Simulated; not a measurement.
Input for the program: U-CCSD(T)/cc-pV(D+d)Z on H4Si2 (SMILES [SiH2]=[SiH2]), 2S+1 = 3, a spin state set in the input, which need not be the lowest, at the other state's geometry. Files ending in .json are basis or fitting sets from the Basis Set Exchange.

Input for the program:
```yaml
crystal:
  periodic: [false, false, false]
  atoms:
    - {symbol: Si, position_ang: [-1.06324955, -0.03368643, 0.18321606]}
    - {symbol: Si, position_ang: [1.06324955, 0.03368643, -0.18321606]}
    - {symbol: H, position_ang: [-1.87855913, 1.17243647, -0.07377181]}
    - {symbol: H, position_ang: [-1.80226870, -1.28606454, -0.08306329]}
    - {symbol: H, position_ang: [1.87855913, -1.17243647, 0.07377181]}
    - {symbol: H, position_ang: [1.80226870, 1.28606454, 0.08306329]}
basis:
  gaussian:
    orbitals: cc-pV_D+d_Z.json
magnetization: {spin_polarized: true, initial_magnetization: 2}
correlation: {method: ccsd_t, electrons: outside_noble_gas}
scf: {omitted_lower_state_checks: [cluster_reference]}
```

Program output:

```
WARN dft: RAYON_NUM_THREADS=1 ignored (pool sized by the plan → 1); use --threads N
Functional definition: HF
these checks for a lower state are left out or cut short: cluster_reference
integrals: 0.07 GiB planned
684 factors; integrals over basis functions are off by at most 1.0e-3 eV
mean field: 0.16 GiB planned
mean field evaluation 1: about -15783.9544 eV, gradient 9.2e0 eV
mean field evaluation 2: about -15783.9551 eV, gradient 9.2e0 eV
mean field evaluation 4: about -15785.0727 eV, gradient 8.9e-1 eV
mean field evaluation 8: about -15785.0903 eV, gradient 6.4e-4 eV
mean field -15785.09034057 eV, -580.0913704974 hartree, gradient 9.7e-7 eV, S^2 2.018689; 0 other end points of the search recorded, 0 dependent functions left out
10 core orbitals not correlated
reference -15785.09034057 eV, -580.0913704974 hartree; 7, 5 occupied and 49, 51 virtual orbitals, 684 factors
second order -4.67463138 eV of doubles, -0.00000000 eV of singles
coupled cluster: 0.19 GiB planned
cycle   1  -5.54123480 eV  change   -8.7e-1 eV  update   7.1e-2
cycle   2  -5.85587616 eV  change   -3.1e-1 eV  update   2.7e-2
cycle   3  -5.87203834 eV  change   -1.6e-2 eV  update   8.1e-3
cycle   4  -5.87206451 eV  change   -2.6e-5 eV  update   3.0e-3
cycle   5  -5.87200532 eV  change    5.9e-5 eV  update   1.3e-3
cycle   6  -5.87204637 eV  change   -4.1e-5 eV  update   4.6e-4
cycle   7  -5.87222206 eV  change   -1.8e-4 eV  update   1.7e-4
cycle   8  -5.87228689 eV  change   -6.5e-5 eV  update   6.1e-5
cycle   9  -5.87225669 eV  change    3.0e-5 eV  update   2.0e-5
cycle  10  -5.87225711 eV  change   -4.3e-7 eV  update   7.9e-6
perturbative correction -0.14817172 eV, -0.0054452104 hartree
Total energy: -15791.11076940 eV, -580.3126171763 hartree
Checks for a lower state left out: cluster_reference
```

The calculation finished and met its thresholds.

Cost: very roughly 2.5 core-seconds.
